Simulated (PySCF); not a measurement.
Gas-phase reaction: SiBr4 + 3 SiH4 ⇌ 4 SiH3Br

Method: PySCF energies (xtb for GFN2) plus ideal-gas RRHO corrections (1 bar). Table values come from the NASA 1993 polynomials. † marks an energy on the PBE0/def2-TZVP geometry and frequencies; other levels use their own. All species are closed-shell singlets. Br: all electrons, no relativistic terms. The table's entry may be an old estimate for SiBr4, SiH3Br (not checked at source).

```tsv
level	ΔH°(298 K), kJ
table	-0.4
BLYP/def2-TZVP†	___
GFN2-xTB	___
r2SCAN/def2-TZVP†	2.5
LDA/def2-TZVP†	___
ωB97M-V/def2-TZVP†	3.8
```

Q: What belongs in the gaps?

A: 
- BLYP/def2-TZVP†, ΔH°(298 K), kJ: -7.6
- GFN2-xTB, ΔH°(298 K), kJ: -169.6
- LDA/def2-TZVP†, ΔH°(298 K), kJ: 17.1
